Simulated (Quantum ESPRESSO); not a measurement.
# A self-consistent single point of IrS2 (P1, 24 atoms in the cell) with Quantum ESPRESSO

Level of theory: PBEsol, PSlibrary PAW (PBE) pseudopotentials (plane waves; Quantum ESPRESSO).

The input file:

```fortran
&control
   calculation = 'scf'
   prefix = 'run'
   outdir = './out'
   pseudo_dir = './'
   tprnfor = .true.
   tstress = .true.
/
&system
   ibrav = 0
   celldm(1) = 37.72413019
   nat = 24
   ntyp = 2
   ecutwfc = 45
   ecutrho = 450
   occupations = 'fixed'
   nbnd = 88
   input_dft = 'pbesol'
/
&electrons
   conv_thr = 1e-10
   mixing_beta = 0.3
/
ATOMIC_SPECIES
Ir   192.2170  Ir.pbe-n-kjpaw_psl.1.0.0.UPF
S     32.0600  S.pbe-n-kjpaw_psl.1.0.0.UPF
CELL_PARAMETERS alat
   1.00000000     0.00000000     0.00000000
   0.00000000     0.17961904     0.00000000
   0.00000000     0.00000000     0.28365481
ATOMIC_POSITIONS angstrom
Ir   16.08215110    0.91314257    5.32398432
Ir    3.84189113    2.73018739    0.25201090
Ir   13.94741447    2.69687275    2.44643380
Ir    6.10592649    0.88192556    3.17750606
Ir   11.55663560    0.88645428    5.26213817
Ir    8.44382403    2.71109001    0.34446302
Ir   18.36008054    2.67715504    2.38761710
Ir    1.52956587    0.87875580    3.21315169
S     9.83664506    0.86630270    1.28215534
S    10.10787895    2.66873225    4.43494446
S     0.16036077    2.68934280    4.11453586
S    19.73389703    0.87775540    1.64062747
S     5.23002091    0.92542356    1.02614104
S    14.75408923    2.80309164    4.62196650
S     4.76638604    2.65409905    3.86844231
S    15.25653169    0.92147572    1.77924054
S     7.08955107    0.94091016    5.35107386
S    12.82776371    2.72937344    0.26807549
S     2.80730164    2.63891007    2.48407264
S    17.14484814    0.82059591    3.19080734
S    12.41770886    0.87742193    3.09114681
S     7.57456605    2.69558190    2.64400513
S    17.55711885    2.65514249    0.30772453
S     2.42086273    0.88853398    5.43808430
K_POINTS automatic
1 4 3  0 0 0
```

The program printed (abridged):

```
     file Ir.pbe-n-kjpaw_psl.1.0.0.UPF: wavefunction(s)  6P 5D renormalized
     file S.pbe-n-kjpaw_psl.1.0.0.UPF: wavefunction(s)  3S 3P renormalized
     G-vector sticks info
     --------------------
     sticks:   dense  smooth     PW     G-vecs:    dense   smooth      PW
     Sum        9135    3677   1049               440859   111545   17345

     bravais-lattice index     =            0
     lattice parameter (alat)  =      37.7241  a.u.
     unit-cell volume          =    2735.2702 (a.u.)^3
     number of atoms/cell      =           24
     number of atomic types    =            2
     number of electrons       =       168.00
     number of Kohn-Sham states=           88
     kinetic-energy cutoff     =      45.0000  Ry
     charge density cutoff     =     450.0000  Ry
     scf convergence threshold =      1.0E-10
     mixing beta               =       0.3000
     number of iterations used =            8  plain     mixing
     Exchange-correlation= PBESOL
                           (   1   4  10   8   0   0   0)

     crystal axes: (cart. coord. in units of alat)
               a(1) = (   1.000000   0.000000   0.000000 )
               a(2) = (   0.000000   0.179619   0.000000 )
               a(3) = (   0.000000   0.000000   0.283655 )

     reciprocal axes: (cart. coord. in units 2 pi/alat)
               b(1) = (  1.000000  0.000000  0.000000 )
               b(2) = (  0.000000  5.567339  0.000000 )
               b(3) = (  0.000000  0.000000  3.525412 )

     ./Ir.pbe-n-kjpaw_psl.1.0.0.UPF
     Pseudo is Projector augmented-wave + core cor, Zval =  9.0
     Shape of augmentation charge: PSQ
     Using radial grid of 1277 points,  6 beta functions with:
     Q(r) pseudized with 0 coefficients

     ./S.pbe-n-kjpaw_psl.1.0.0.UPF
     Pseudo is Projector augmented-wave + core cor, Zval =  6.0
     Shape of augmentation charge: PSQ
     Using radial grid of 1151 points,  6 beta functions with:
   [... lines left out ...]
        20        S      tau(  20) = (   0.8588420   0.0411064   0.1598381  )
        21        S      tau(  21) = (   0.6220440   0.0439530   0.1548457  )
        22        S      tau(  22) = (   0.3794350   0.1350306   0.1324469  )
        23        S      tau(  23) = (   0.8794940   0.1330048   0.0154149  )
        24        S      tau(  24) = (   0.1212690   0.0445096   0.2724116  )

     number of k points=     7
                       cart. coord. in units 2pi/alat
        k(    1) = (   0.0000000   0.0000000   0.0000000), wk =   0.1666667
        k(    2) = (   0.0000000   0.0000000   1.1751372), wk =   0.3333333
        k(    3) = (   0.0000000   1.3918346   0.0000000), wk =   0.3333333
        k(    4) = (   0.0000000   1.3918346   1.1751372), wk =   0.3333333
        k(    5) = (   0.0000000  -2.7836693   0.0000000), wk =   0.1666667
        k(    6) = (   0.0000000  -2.7836693   1.1751372), wk =   0.3333333
        k(    7) = (   0.0000000  -1.3918346   1.1751372), wk =   0.3333333

     Dense  grid:   440859 G-vectors     FFT dimensions: ( 256,  45,  75)

     Smooth grid:   111545 G-vectors     FFT dimensions: ( 162,  30,  45)

     Initial potential from superposition of free atoms

     starting charge     167.9983, renormalised to     168.0000
     Self-consistent Calculation

     iteration #  1     ecut=    45.00 Ry     beta= 0.30
     Davidson diagonalization with overlap
     ethr =  1.00E-02,  avg # of iterations =  2.0

     Threshold (ethr) on eigenvalues was too large:
     Diagonalizing with lowered threshold

     Davidson diagonalization with overlap
     ethr =  5.98E-04,  avg # of iterations =  3.7

     total energy              =   -6734.01132081 Ry
     estimated scf accuracy    <       0.93514299 Ry

     iteration #  2     ecut=    45.00 Ry     beta= 0.30
     Davidson diagonalization with overlap
     ethr =  5.57E-04,  avg # of iterations =  5.0

     total energy              =   -6734.16665807 Ry
     estimated scf accuracy    <       0.99580873 Ry

     iteration #  3     ecut=    45.00 Ry     beta= 0.30
     Davidson diagonalization with overlap
     ethr =  5.57E-04,  avg # of iterations =  2.0

     total energy              =   -6734.24144601 Ry
     estimated scf accuracy    <       0.14765226 Ry

   [... 20 blocks of this kind left out ...]

     iteration # 24     ecut=    45.00 Ry     beta= 0.30
     Davidson diagonalization with overlap
     ethr =  2.14E-13,  avg # of iterations =  4.7

     total energy              =   -6734.27434815 Ry
     estimated scf accuracy    <          3.4E-10 Ry

     iteration # 25     ecut=    45.00 Ry     beta= 0.30
     Davidson diagonalization with overlap
     ethr =  2.00E-13,  avg # of iterations =  2.0
     End of self-consistent calculation

          k = 0.0000 0.0000 0.0000 ( 13977 PWs)   bands (ev):

    -5.9591  -5.9154  -5.0236  -4.8169  -3.9655  -3.8501  -3.6469  -3.0900
    -2.8854  -2.7770  -2.6963  -2.4506  -2.3534  -2.0697  -1.8230  -1.7500
     2.5313   2.7740   2.7928   2.9340   3.0254   3.0931   3.4828   3.6549
     3.7594   3.9087   4.2041   4.2746   4.2898   4.3260   4.3966   4.5563
     4.6108   4.6371   4.8177   4.9354   5.0074   5.0766   5.4951   5.6580
     5.7342   6.3436   6.4253   6.5632   6.6171   6.6526   6.7001   6.8031
     6.8466   6.9280   7.0799   7.1619   7.3848   7.4372   7.5535   7.7067
     7.8157   7.8992   7.9397   7.9564   8.0614   8.0975   8.1448   8.2323
     8.2951   8.3650   8.4115   8.5557   8.5746   8.6628   8.7544   9.0140
     9.1547   9.2257   9.3099   9.3321   9.3838   9.4115   9.4538   9.4969
     9.6255   9.9586  10.3566  10.5957  11.2289  11.3675  11.7169  11.8156

          k = 0.0000 0.0000 1.1751 ( 13941 PWs)   bands (ev):

    -5.6089  -5.5667  -5.0105  -4.8589  -4.0667  -3.8305  -3.8085  -3.3973
    -3.1466  -2.9585  -2.7349  -2.6774  -2.3315  -2.1936  -1.8267  -1.7727
     2.5493   2.7166   2.7949   2.8575   3.0165   3.3350   3.3949   3.6389
     4.0782   4.1735   4.2104   4.2380   4.3194   4.4458   4.5619   4.6160
     4.6872   4.8271   4.8901   4.9456   5.1709   5.2809   5.5239   5.7689
     5.8300   6.0392   6.2588   6.2992   6.5369   6.6356   6.8027   6.8520
     6.9151   7.0273   7.2724   7.3704   7.3994   7.4661   7.5537   7.6724
     7.7532   7.8205   7.8609   7.9039   7.9392   7.9635   8.0907   8.1168
     8.2718   8.2978   8.3874   8.5035   8.6257   8.6575   8.6758   8.7986
     8.9507   8.9960   9.1686   9.2705   9.4118   9.4414   9.4932   9.7898
     9.8648  10.1110  10.3705  10.4046  11.2970  11.5078  11.5688  11.9528

   [... 5 blocks of this kind left out ...]

     highest occupied, lowest unoccupied level (ev):    10.5957   11.2289

!    total energy              =   -6734.27434815 Ry
     estimated scf accuracy    <          5.9E-11 Ry

     The total energy is the sum of the following terms:
     one-electron contribution =      96.39746674 Ry
   [... lines left out ...]
     atom   12 type  2   force =     0.01179960    0.00134880   -0.03146385
     atom   13 type  2   force =    -0.00538104   -0.00454955   -0.00809624
     atom   14 type  2   force =    -0.00785341   -0.05735104   -0.01542112
     atom   15 type  2   force =    -0.01088714    0.01932714   -0.02750056
     atom   16 type  2   force =    -0.01302671   -0.00638210    0.01183603
     atom   17 type  2   force =     0.03972385   -0.01684929   -0.02550225
     atom   18 type  2   force =     0.00889648   -0.02364780    0.03931757
     atom   19 type  2   force =    -0.00925882    0.02285668   -0.02003545
     atom   20 type  2   force =    -0.01053111    0.04036451   -0.00639930
     atom   21 type  2   force =     0.02883855    0.01242312   -0.01468496
     atom   22 type  2   force =    -0.00456610   -0.00364335   -0.03802660
     atom   23 type  2   force =    -0.03061364    0.01436565   -0.04719862
     atom   24 type  2   force =    -0.01263026    0.01673831   -0.03833141

     Total force =     0.242295     Total SCF correction =     0.000027

          total   stress  (Ry/bohr**3)                   (kbar)     P=      -33.70
  -0.00025441   0.00000041  -0.00004392          -37.43        0.06       -6.46
   0.00000041  -0.00024756   0.00002577            0.06      -36.42        3.79
  -0.00004392   0.00002577  -0.00018532           -6.46        3.79      -27.26

   JOB DONE.
```

The run converged in 25 iterations.

The starting cell comes from a database of computed structures (which also holds hypothetical and non-ambient phases and stackings), without a prior relaxation at this level. Its atoms were displaced at random from the sites of space group no. 62. Spin-orbit coupling is off. With a pressure of about -3 GPa the cell is away from its equilibrium volume at this level. Forces in this geometry exceed 1 eV/Å.

Cost on one core of a shared machine: roughly 30 min.
